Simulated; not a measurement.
# 7Li NMR of paramagnetic LiMnP2HO7

Wanted: contact shifts and dipolar anisotropies of 7Li, 31P and 1H in paramagnetic LiMnP2HO7 at 340 K.

Calculated with an electronic-structure code; DFT, r2SCAN, plane-wave PAW, default files (PAW set soft_2), collinear spin, scalar-relativistic.

## (1) The starting structure

The cell holds 24 atoms: 2 Mn, 4 P, 14 O, 2 Li and 2 H. Its edges and angles: a = 6.334 Å, b = 6.520 Å, c = 7.518 Å, α = 100.1°, β = 96.0°, γ = 111.4°.

The cell is a computed entry of the Materials Project; it need not be the form that is stable at ambient conditions. The atoms were relaxed beforehand at this level of theory at fixed cell, with all moments parallel.

## (2) All moments parallel

The hyperfine field is read from the state with all Mn moments parallel, which stands for the saturated paramagnet.

File input.yaml:

```yaml
crystal:
  lattice:
    - [6.3341063223, 0.0, 0.0]
    - [-2.3742208685, 6.072313474, 0.0]
    - [-0.7855624685, -1.7226364015, 7.276120583]
  atoms:
    - { symbol: Mn, position: [0.7266371478, 0.6970202238, 0.6944578678], spin: 5.0 }
    - { symbol: Mn, position: [0.2733439612, 0.3029870293, 0.3055396273], spin: 5.0 }
    - { symbol: P, position: [0.1125965943, 0.26422694, 0.8632723835] }
    - { symbol: P, position: [0.8874174906, 0.7357824776, 0.136733441] }
    - { symbol: P, position: [0.7590662492, 0.3403409403, 0.3075875039] }
    - { symbol: P, position: [0.2409237642, 0.6596557919, 0.6924067203] }
    - { symbol: O, position: [0.7836542261, 0.6057805451, 0.9417005129] }
    - { symbol: O, position: [0.2163832016, 0.3942513267, 0.0582978284] }
    - { symbol: O, position: [0.9192160051, 0.5645782648, 0.2534186375] }
    - { symbol: O, position: [0.0807853148, 0.4354056799, 0.7465649389] }
    - { symbol: O, position: [0.2883280118, 0.1772439705, 0.7741663348] }
    - { symbol: O, position: [0.7116746015, 0.822750059, 0.2258386472] }
    - { symbol: O, position: [0.6371236129, 0.404194994, 0.4598513092] }
    - { symbol: O, position: [0.3628585274, 0.5958169815, 0.5401319343] }
    - { symbol: O, position: [0.5748648609, 0.1907608277, 0.1433389065] }
    - { symbol: O, position: [0.4251344051, 0.8092187708, 0.856657249] }
    - { symbol: O, position: [0.8767630983, 0.0739994438, 0.826007541] }
    - { symbol: O, position: [0.1232489255, 0.9260121905, 0.1740150373] }
    - { symbol: O, position: [0.9286614055, 0.2360948755, 0.3631918611] }
    - { symbol: O, position: [0.0713284507, 0.7639072368, 0.6368182211] }
    - { symbol: Li, position: [0.5955018809, 0.1412242965, 0.8906206023] }
    - { symbol: Li, position: [0.4044971055, 0.8587583262, 0.1093778854] }
    - { symbol: H, position: [0.799690736, 0.9884670817, 0.2961105175] }
    - { symbol: H, position: [0.2002984233, 0.011519726, 0.7038924919] }
magnetization:
  spin_polarized: true
kpoints:
  mp_grid: { grid: [4, 4, 3] }
scf:
  lower_state_search: "off"
  occupations: { method: fermi_dirac, width: 0.02 }
hamiltonian:
  xc: r2scan
output:
  efg:
    contact_densities: true
    quadrupole_moments_barn: { Mn: 0.33, O: -0.02558, Li: -0.0401, H: 0.00285783 }
  forces: false
  write_density: true
  write_potential: true
  elf: true
  volumetric_format: npy
```

On the command line:

```bash
> dft run input.yaml --threads 4 --pin off --max-ram 16384MiB --backend cpu --events-out ev --progress --plain --runs-dir out
```

Numbers of over 12 decimals in the logs are rounded to 6 here.

The program printed:

```text
[a pick of lines, long numbers rounded; other set-up, energy and force rows are left out]
Functional definition: r2SCAN
Crystal: 24 atoms, lattice volume = 279.859 Å³
Basis set: ecut = 500 eV, 7119 PW (Γ), exchange–correlation on 192×192×240 points (64 copies of the dense FFT grid, shifted against one another)
Symmetry: 1 space group operations
Magnetic group: BNS 1.1 (UNI 1), of the structure as read, at distance tolerance 6.5e-5 Å
k-points: 26 of 48 (time reversal used)
Functional: x = r2scan, c = r2scan; τ floored in thin density (d = 2e-4 eV/Å³)
SCF iter   1: F=-18744.395132 eV  HF=-19297.008046 eV  |F-HF|=5.53e2  |Δ(HF+E_count)|=         —  Δρ=3.23e-1 (↑9.01e-2 ↓3.23e-1)  dr2=5.99e2  dr2_τ=2.00e0  dr2_m=4.08e1  M=2.173 μB ∫|m|=2.711 μB  β_m=0.30  ethr=3.10e-3  ⟨swp⟩=7.0  Hψ=24247  notcnv=0  defer=159
preconditioner: auto → Kerker (q_TF=auto, 2.437 Å⁻¹)  [metal: Δε(μ)=0.002 eV  Ē_g=16.663 eV  σ=0.020 eV  W_gap=0.03  n_scr=68 (ndim 8)  ℏωp=24.5 eV  f_vac=0.062  D(μ)=13.58/eV (n_scr^D=118)]
SCF iter   2: F=-19246.160250 eV  HF=-19268.077336 eV  |F-HF|=2.19e1  |Δ(HF+E_count)|=    2.89e1  Δρ=6.37e-2 (↑6.37e-2 ↓6.08e-2)  dr2=3.22e1  dr2_τ=1.78e0  dr2_m=1.55e-1  M=10.000 μB ∫|m|=10.015 μB  β_m=0.30  ethr=3.10e-3  ⟨swp⟩=5.5  Hψ=15327  notcnv=0  defer=1041  κ⁻¹=1.0e0(r=1)
preconditioner: auto → Resta (q_TF=auto, 2.437 Å⁻¹)  ε∞=3.0  [insulator: Δε(μ)=2.705 eV  Ē_g=16.939 eV  σ=0.020 eV  W_gap=1.00  n_scr=68 (ndim 8)  ℏωp=24.1 eV  f_vac=0.062  D(μ)=0.00/eV (n_scr^D=0)  ε∞_Penn≈3.0]
SCF iter   3: F=-19258.855387 eV  HF=-19263.270078 eV  |F-HF|=4.41e0  |Δ(HF+E_count)|=    4.81e0  Δρ=3.62e-2 (↑3.23e-2 ↓3.62e-2)  dr2=9.67e0  dr2_τ=1.89e-1  dr2_m=1.13e-1  M=10.000 μB ∫|m|=10.011 μB  β_m=1.20  ethr=3.10e-3  ⟨swp⟩=4.0  Hψ=10729  notcnv=0  defer=1074
SCF iter   4: F=-19262.132400 eV  HF=-19262.493758 eV  |F-HF|=3.61e-1  |Δ(HF+E_count)|=   7.76e-1  Δρ=2.01e-2 (↑1.91e-2 ↓2.01e-2)  dr2=3.23e0  dr2_τ=6.63e-2  dr2_m=5.70e-3  M=10.000 μB ∫|m|=10.029 μB  β_m=1.20  ethr=3.10e-3  ⟨swp⟩=3.0  Hψ=10158  notcnv=0  defer=1084  κ⁻¹=1.0e0(r=1)
SCF iter   5: F=-19262.980554 eV  HF=-19262.896836 eV  |F-HF|=8.37e-2  |Δ(HF+E_count)|=   4.03e-1  Δρ=9.82e-3 (↑9.82e-3 ↓9.64e-3)  dr2=7.08e-1  dr2_τ=1.16e-2  dr2_m=6.11e-3  M=10.000 μB ∫|m|=10.034 μB  β_m=1.20  ethr=2.27e-3  ⟨swp⟩=3.4  Hψ=10537  notcnv=0  defer=1088  κ⁻¹=3.4e-2(r=2)
SCF iter   6: F=-19263.105797 eV  HF=-19263.055257 eV  |F-HF|=5.05e-2  |Δ(HF+E_count)|=   1.58e-1  Δρ=5.43e-3 (↑5.43e-3 ↓4.24e-3)  dr2=1.37e-1  dr2_τ=2.24e-3  dr2_m=2.08e-2  M=10.000 μB ∫|m|=10.029 μB  β_m=1.20  ethr=4.99e-4  ⟨swp⟩=3.6  Hψ=9131  notcnv=0  defer=1088  κ⁻¹=2.6e-2(r=3)
SCF iter   7: F=-19263.115751 eV  HF=-19263.117158 eV  |F-HF|=1.41e-3  |Δ(HF+E_count)|=   6.19e-2  Δρ=1.82e-3 (↑1.82e-3 ↓1.58e-3)  dr2=3.25e-2  dr2_τ=5.07e-4  dr2_m=2.37e-4  M=10.000 μB ∫|m|=10.025 μB  β_m=1.20  ethr=9.64e-5  ⟨swp⟩=3.4  Hψ=9810  notcnv=0  defer=1086  κ⁻¹=5.2e-3(r=4)
SCF iter   8: F=-19263.119542 eV  HF=-19263.117935 eV  |F-HF|=1.61e-3  |Δ(HF+E_count)|=   7.77e-4  Δρ=1.06e-3 (↑1.06e-3 ↓1.02e-3)  dr2=1.24e-2  dr2_τ=1.77e-4  dr2_m=1.22e-5  M=10.000 μB ∫|m|=10.024 μB  β_m=1.20  ethr=2.29e-5  ⟨swp⟩=2.6  Hψ=5127  notcnv=0  defer=1086  κ⁻¹=1.1e-3(r=5)
SCF iter   9: F=-19263.121768 eV  HF=-19263.119665 eV  |F-HF|=2.10e-3  |Δ(HF+E_count)|=   1.73e-3  Δρ=5.05e-4 (↑4.84e-4 ↓5.05e-4)  dr2=1.92e-3  dr2_τ=3.99e-5  dr2_m=9.92e-6  M=10.000 μB ∫|m|=10.023 μB  β_m=1.20  ethr=8.72e-6  ⟨swp⟩=2.8  Hψ=8110  notcnv=0  defer=1086  κ⁻¹=9.7e-5(r=6)
SCF iter  10: F=-19263.122038 eV  HF=-19263.121291 eV  |F-HF|=7.47e-4  |Δ(HF+E_count)|=   1.63e-3  Δρ=2.66e-4 (↑2.66e-4 ↓2.42e-4)  dr2=5.38e-4  dr2_τ=1.15e-5  dr2_m=4.01e-6  M=10.000 μB ∫|m|=10.024 μB  β_m=1.20  ethr=1.35e-6  ⟨swp⟩=2.5  Hψ=8520  notcnv=0  defer=1086  κ⁻¹=5.1e-5(r=7)
SCF iter  11: F=-19263.122085 eV  HF=-19263.121978 eV  |F-HF|=1.07e-4  |Δ(HF+E_count)|=   6.87e-4  Δρ=1.47e-4 (↑1.47e-4 ↓1.09e-4)  dr2=1.62e-4  dr2_τ=2.49e-6  dr2_m=3.51e-6  M=10.000 μB ∫|m|=10.024 μB  β_m=1.20  ethr=3.79e-7  ⟨swp⟩=2.1  Hψ=8387  notcnv=0  defer=1086  κ⁻¹=8.5e-6(r=8)
SCF iter  12: F=-19263.122114 eV  HF=-19263.122088 eV  |F-HF|=2.56e-5  |Δ(HF+E_count)|=   1.11e-4  Δρ=4.18e-5 (↑3.86e-5 ↓4.18e-5)  dr2=2.01e-5  dr2_τ=2.82e-7  dr2_m=2.71e-7  M=10.000 μB ∫|m|=10.024 μB  β_m=1.20  ethr=1.14e-7  ⟨swp⟩=2.0  Hψ=7266  notcnv=0  defer=1086  κ⁻¹=4.3e-6(r=8)
SCF iter  13: F=-19263.122315 eV  HF=-19263.122300 eV  |F-HF|=1.44e-5  |Δ(HF+E_count)|=   2.12e-4  Δρ=2.67e-5 (↑2.62e-5 ↓2.67e-5)  dr2=6.83e-6  dr2_τ=1.17e-7  dr2_m=1.63e-8  M=10.000 μB ∫|m|=10.024 μB  β_m=1.20  ethr=1.42e-8  ⟨swp⟩=2.0  Hψ=7885  notcnv=0  defer=1086  κ⁻¹=3.9e-6(r=8)
SCF iter  14: F=-19263.122317 eV  HF=-19263.122314 eV  |F-HF|=2.92e-6  |Δ(HF+E_count)|=   1.35e-5  Δρ=1.37e-5 (↑1.37e-5 ↓1.17e-5)  dr2=1.61e-6  dr2_τ=2.65e-8  dr2_m=2.90e-8  M=10.000 μB ∫|m|=10.024 μB  β_m=1.20  ethr=4.81e-9  ⟨swp⟩=2.5  Hψ=8013  notcnv=0  defer=1086  κ⁻¹=1.2e-5(r=8)
SCF iter  15: F=-19263.122317 eV  HF=-19263.122317 eV  |F-HF|=8.00e-11  |Δ(HF+E_count)|=   3.15e-6  Δρ=7.45e-6 (↑7.45e-6 ↓4.90e-6)  dr2=4.10e-7  dr2_τ=4.21e-9  dr2_m=1.28e-8  M=10.000 μB ∫|m|=10.024 μB  β_m=1.20  ethr=1.13e-9  ⟨swp⟩=2.3  Hψ=8054  notcnv=0  defer=1086  κ⁻¹=8.9e-6(r=8)
[...]
atom   6  P  V_zz =    +5.485041   η = 0.0256   by run symmetry: allowed
            electrostatic potential = -1487.225926 V   contact ρ = 15982.324408 e/Å³   contact ρ_s (e/Å³): all electrons +0.194820, valence +0.184076
  atom   7  O  V_zz =    +9.206971   η = 0.2888   by run symmetry: allowed   C_q = -5.6947 MHz
            electrostatic potential = -619.675877 V   contact ρ = 2151.147120 e/Å³   contact ρ_s (e/Å³): all electrons +0.531599, valence +0.573726
  atom   8  O  V_zz =    +9.206701   η = 0.2890   by run symmetry: allowed   C_q = -5.6945 MHz
            electrostatic potential = -619.675708 V   contact ρ = 2151.147374 e/Å³   contact ρ_s (e/Å³): all electrons +0.531539, valence +0.573669
  atom   9  O  V_zz =   +13.912042   η = 0.3617   by run symmetry: allowed   C_q = -8.6049 MHz
            electrostatic potential = -618.392331 V   contact ρ = 2149.539171 e/Å³   contact ρ_s (e/Å³): all electrons +0.054526, valence +0.058743
  atom  10  O  V_zz =   +13.912157   η = 0.3617   by run symmetry: allowed   C_q = -8.6050 MHz
            electrostatic potential = -618.392368 V   contact ρ = 2149.539199 e/Å³   contact ρ_s (e/Å³): all electrons +0.054506, valence +0.058722
  atom  11  O  V_zz =   +10.363746   η = 0.9476   by run symmetry: allowed   C_q = -6.4102 MHz
            electrostatic potential = -618.666774 V   contact ρ = 2150.362503 e/Å³   contact ρ_s (e/Å³): all electrons +0.027949, valence +0.029380
  atom  12  O  V_zz =   +10.364234   η = 0.9475   by run symmetry: allowed   C_q = -6.4105 MHz
            electrostatic potential = -618.666617 V   contact ρ = 2150.362375 e/Å³   contact ρ_s (e/Å³): all electrons +0.027943, valence +0.029374
  atom  13  O  V_zz =    +7.962874   η = 0.2992   by run symmetry: allowed   C_q = -4.9252 MHz
            electrostatic potential = -619.600248 V   contact ρ = 2151.492808 e/Å³   contact ρ_s (e/Å³): all electrons +0.781611, valence +0.838957
  atom  14  O  V_zz =    +7.962606   η = 0.2992   by run symmetry: allowed   C_q = -4.9250 MHz
            electrostatic potential = -619.600252 V   contact ρ = 2151.492860 e/Å³   contact ρ_s (e/Å³): all electrons +0.781605, valence +0.838953
  atom  15  O  V_zz =    +7.468623   η = 0.0924   by run symmetry: allowed   C_q = -4.6195 MHz
            electrostatic potential = -619.977537 V   contact ρ = 2151.204779 e/Å³   contact ρ_s (e/Å³): all electrons +0.192067, valence +0.220666
  atom  16  O  V_zz =    +7.468508   η = 0.0923   by run symmetry: allowed   C_q = -4.6194 MHz
            electrostatic potential = -619.977231 V   contact ρ = 2151.204949 e/Å³   contact ρ_s (e/Å³): all electrons +0.192176, valence +0.220784
  atom  17  O  V_zz =    +8.965346   η = 0.3204   by run symmetry: allowed   C_q = -5.5453 MHz
            electrostatic potential = -619.608923 V   contact ρ = 2151.212200 e/Å³   contact ρ_s (e/Å³): all electrons +0.450335, valence +0.470270
  atom  18  O  V_zz =    +8.964776   η = 0.3205   by run symmetry: allowed   C_q = -5.5449 MHz
            electrostatic potential = -619.608889 V   contact ρ = 2151.212226 e/Å³   contact ρ_s (e/Å³): all electrons +0.450346, valence +0.470287
  atom  19  O  V_zz =    +8.927685   η = 0.5099   by run symmetry: allowed   C_q = -5.5220 MHz
            electrostatic potential = -619.566000 V   contact ρ = 2151.140201 e/Å³   contact ρ_s (e/Å³): all electrons +0.513246, valence +0.546168
  atom  20  O  V_zz =    +8.927635   η = 0.5100   by run symmetry: allowed   C_q = -5.5219 MHz
            electrostatic potential = -619.565720 V   contact ρ = 2151.140072 e/Å³   contact ρ_s (e/Å³): all electrons +0.513252, valence +0.546166
  atom  21  Li V_zz =    -0.108515   η = 0.0734   by run symmetry: allowed   C_q = +0.1052 MHz
            electrostatic potential = -168.386301 V   contact ρ = 94.015570 e/Å³   contact ρ_s (e/Å³): all electrons +0.001005, valence +0.000926
  atom  22  Li V_zz =    -0.108512   η = 0.0732   by run symmetry: allowed   C_q = +0.1052 MHz
            electrostatic potential = -168.386240 V   contact ρ = 94.015542 e/Å³   contact ρ_s (e/Å³): all electrons +0.001007, valence +0.000927
  atom  23  H  V_zz =    +1.947429   η = 0.2224   by run symmetry: allowed   C_q = +0.1346 MHz
            electrostatic potential = -36.353387 V   contact ρ = 2.491642 e/Å³   contact ρ_s (e/Å³): all electrons +0.000861, valence +0.000863
  atom  24  H  V_zz =    +1.946452   η = 0.2225   by run symmetry: allowed   C_q = +0.1345 MHz
            electrostatic potential = -36.353246 V   contact ρ = 2.491431 e/Å³   contact ρ_s (e/Å³): all electrons +0.000861, valence +0.000863
--- Band table (eV; the first three rows and the last of 52) ---
  k-point 0 ↑: bands = ["-79.3972", "-79.3970", "-46.9584", "-46.9582", "-46.8780", "-46.8777", "-46.8390", "-46.8366", "-40.7500", "-40.7365", "-19.3696", "-19.2289", "-17.8789", "-17.8230", "-17.1121", "-17.1019", "-16.2286", "-16.1742", "-15.7862", "-15.7800", "-15.7007", "-15.6804", "-15.5579", "-15.3593", "-6.9798", "-6.9416", "-5.2576", "-5.1060", "-3.9153", "-3.1624", "-2.9155", "-2.7794", "-2.6540", "-2.4185" [...]
  k-point 1 ↑: bands = ["-79.3972", "-79.3970", "-46.9584", "-46.9582", "-46.8780", "-46.8777", "-46.8389", "-46.8366", "-40.7500", "-40.7365", "-19.3353", "-19.2648", "-17.8943", "-17.8089", "-17.1199", "-17.0957", "-16.2164", "-16.1810", "-15.7986", "-15.7670", "-15.7044", "-15.6817", "-15.5157", "-15.3975", "-6.9797", "-6.9563", "-5.2131", "-5.1268", "-3.7860", "-3.3321", "-2.8865", "-2.8343", "-2.6463", "-2.5239" [...]
  k-point 2 ↑: bands = ["-79.3972", "-79.3970", "-46.9584", "-46.9582", "-46.8780", "-46.8777", "-46.8389", "-46.8366", "-40.7500", "-40.7365", "-19.3075", "-19.1800", "-18.0909", "-18.0515", "-16.9279", "-16.8777", "-16.2613", "-16.1990", "-15.7875", "-15.7596", "-15.7152", "-15.6743", "-15.5291", "-15.3810", "-7.1793", "-7.1494", "-4.9897", "-4.8687", "-3.8738", "-3.2829", "-2.9538", "-2.8787", "-2.6498", "-2.5126" [...]
  k-point 25 ↓: bands = ["-72.8669", "-72.8667", "-40.7496", "-40.7361", "-40.4919", "-40.4916", "-40.3662", "-40.3657", "-40.3210", "-40.3169", "-19.1757", "-19.1414", "-18.2364", "-18.1782", "-16.7309", "-16.6535", "-16.2573", "-16.2075", "-15.8207", "-15.6874", "-15.6263", "-15.6165", "-15.4303", "-15.3290", "-7.2740", "-7.2564", "-4.7551", "-4.5983", "-3.6951", "-3.4651", "-2.8785", "-2.7206", "-2.4642", "-2.2893 [...]
[key lines of the parts left out:]
SCF converged after 17 iterations
Magnetization: 10.0000 μB (76.0000 up, 66.0000 down)
Free energy (F): -19263.122317 eV
Fermi energy:    6.344629 eV
```

Wall time 71 s (4 threads of Intel Xeon 6975P-C (Granite Rapids), shared host); peak memory 2.4 GiB; 4.6 min of CPU time.

The cell holds 10.00 μB on 2 Mn, so S = 2.50. The contact field is B = (2μ₀/3) μB ρ_s, 7.769 T for 1 e/Å³, and A_iso = γB/(2πS) sums over all ions. The valence part leaves out the polarisation of the shells that the files keep in the core (H has none; for Li and Na most or all inner electrons count as valence):

```csv
site,atom,atoms in cell,links to Mn,field (T),valence part (T),A_iso (MHz)
Li,21,2,"2 Mn through links of 95° (1), 104° (1) and 129° (1)",0.00781,0.00719,0.0517
P(1),3,2,2 Mn through links of 134° (2),2.03,1.94,14.0
P(2),5,2,"3 Mn through links of 89° (1), 102° (1) and 129 to 135° (2)",1.51,1.43,10.4
H,23,2,no Mn linked through a nearest anion,0.00669,0.00671,0.114
O(1),7,2,bonded to 1 Mn at 2.08 Å,4.13,4.46,-9.54
O(2),9,2,no Mn within 3.2 Å,0.424,0.456,-0.978
O(3),11,2,no Mn within 3.2 Å,0.217,0.228,-0.502
O(4),13,2,bonded to 2 Mn at 2.21 to 2.27 Å,6.07,6.52,-14.0
O(5),15,2,bonded to 1 Mn at 2.62 Å,1.49,1.71,-3.45
O(6),17,2,bonded to 1 Mn at 2.27 Å,3.50,3.65,-8.08
O(7),19,2,bonded to 1 Mn at 2.17 Å,3.99,4.24,-9.21
```

Spin density in the bc plane at fractional x = 0.216, with atoms of P and O and H within 0.2 Å of it.

Values in e/Å³, 11 rows by 16 columns, each cell a mean:
```
0.0 0.0 0.0 0.0 0.0 0.0 0.0 0.0 0.0 0.0 0.0 0.0 0.0 0.0 0.0 0.0
0.0 0.0 0.0 0.0 0.0 0.0 0.0 0.0 0.0 0.0 0.0 0.0 0.0 0.0 0.0 0.0
0.0 0.0 0.0 0.0 0.0 0.0 0.0 0.0 0.0 0.0 0.0 0.0 0.0 0.0 0.0 0.0
0.0 0.0 0.0 0.0 0.0 0.0 0.0 0.0 0.0 0.0 0.0 0.0 0.0 0.0 0.0 0.0
0.0 0.0 0.0 0.0 0.0 0.0 0.0 0.0 0.0 0.0 0.0 0.0 0.0 0.0 0.0 0.0
0.0 0.0 0.0 0.0 0.0 0.0 0.0 0.0 0.0 0.0 0.0 0.0 0.0 0.0 0.0 0.0
0.0 0.0 0.1 0.2 0.5 0.5 0.2 0.0 0.0 0.0 0.0 0.0 0.0 0.0 0.0 0.0
0.0 0.0 0.2 1.2 3.4 2.4 0.5 0.1 0.0 0.0 0.0 0.0 0.0 0.0 0.0 0.0
0.0 0.0 0.1 0.5 1.0 0.6 0.1 0.0 0.0 0.0 0.0 0.0 0.0 0.0 0.0 0.0
0.0 0.0 0.0 0.0 0.0 0.0 0.0 0.0 0.0 0.0 0.0 0.0 0.0 0.0 0.0 0.0
0.0 0.0 0.0 0.0 0.0 0.0 0.0 0.0 0.0 0.0 0.0 0.0 0.0 0.0 0.0 0.0
```
Columns run along b (6.5 Å), rows up along c (7.5 Å). Atoms in or near the plane, at fractional coordinates: P at (0.66, 0.69), O at (0.39, 0.06), H at (0.01, 0.70).

[end of part 1 of 2]

[Logs are printed without paths, hosts, clocks, repeated set-up lines and the standing remarks that a program may print on its own settings, such as how far it seeks lower states.]

[Hosts, paths, dates, database ids (printed as entryN), source tags and the programs' standing remarks are cut or masked in the printed files.]
